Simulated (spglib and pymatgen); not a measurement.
## Nb$_{3}$Pd in Cmmm

Space group Cmmm (No. 65); a = 3.4452 Å, b = 4.4347 Å, c = 9.0767 Å, α = 90.00°, β = 90.00°, γ = 90.00°

```tsv
atom	site	symmetry	x	y	z
Nb	4l	mm2	0.0000	0.5000	0.2398
Nb	2d	mmm	0.5000	0.5000	0.5000
Pd	2a	mmm	0.0000	0.0000	0.0000
```

### Question
Describe the stacking of atomic layers parallel to (010) and the surface mesh of an ideal cut.

### Answer
Surface mesh 3.445 Å × 9.077 Å, angle 90.0°, area 31.27 Å². The stacking repeats (up to a lateral shift) every 2.217 Å. Layers (atoms within 0.1 Å grouped), per mesh:

```csv
layer,height (Å),atoms,gap to next (Å)
1,0.00,Nb3 Pd,2.22
```

Coordinates from mp-1220635 of the Materials Project (computed, not measured). (spglib and pymatgen; tolerance 0.01 Å.)
